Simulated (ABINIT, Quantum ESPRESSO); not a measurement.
An ABINIT input for a self-consistent single point of MgH2 (P1, 3 atoms in the cell) (DFT, LDA (PW92), plane waves, PAW (JTH v2.0 LDA PAW)):

```
# MgH2, JTH v2.0 LDA PAW
pp_dirpath "./"
pseudos "Mg.LDA_PW-JTH.xml, H.LDA_PW-JTH.xml"
acell 6.3633398161 6.3633398161 6.3633398161
rprim
         0.0000000000    0.7071067812    0.7071067812
         0.7071067812    0.0000000000    0.7071067812
         0.7071067812    0.7071067812    0.0000000000
natom 3
ntypat 2
znucl 12 1
typat 1 2 2
xred
         0.9971270000    0.0138020000    0.9631620000
         0.7602450000    0.7612240000    0.7389120000
         0.2426280000    0.2249740000    0.2979250000
ecut 30
pawecutdg 60
pawxcdev 0
occopt 3
tsmear 0.05 eV
nband 11
kptopt 1
ngkpt 11 11 11
nshiftk 1
shiftk 0 0 0
nstep 80
toldfe 1.0e-09
prtwf 0
prtden 0
```

Write the same calculation as an input for Quantum ESPRESSO.

One input that does it (others would too):

```fortran
&control
 calculation = 'scf'
 outdir = './tmp'
 pseudo_dir = './'
 tprnfor = .true.
 tstress = .true.
/
&system
 ibrav = 0
 nat = 3
 ntyp = 2
 ecutwfc = 40
 ecutrho = 200
 occupations = 'smearing'
 smearing = 'fermi-dirac'
 degauss = 0.0036749
/
&electrons
 conv_thr = 1e-10
 mixing_beta = 0.7
/
ATOMIC_SPECIES
Mg    24.3050  mg_lda_v1.4.uspp.F.UPF
H      1.0080  h_lda_v1.4.uspp.F.UPF
ATOMIC_POSITIONS crystal
Mg   -0.0028730000    0.0138020000   -0.0368380000
H     0.7602450000    0.7612240000    0.7389120000
H     0.2426280000    0.2249740000    0.2979250000
K_POINTS automatic
11 11 11  0 0 0
CELL_PARAMETERS angstrom
   0.0000000000     2.3810650000     2.3810650000
   2.3810650000     0.0000000000     2.3810650000
   2.3810650000     2.3810650000     0.0000000000
```

Basis settings and potentials, where a program has them, do not carry over. This input uses DFT, LDA (PZ), plane waves, GBRV 1.5 ultrasoft (LDA) pseudopotentials. LDA parametrisations can differ slightly between programs.

The starting cell comes from a database of computed structures (which also holds hypothetical and non-ambient phases and stackings), without a prior relaxation at this level. Its atoms were displaced at random from the sites of space group no. 225.
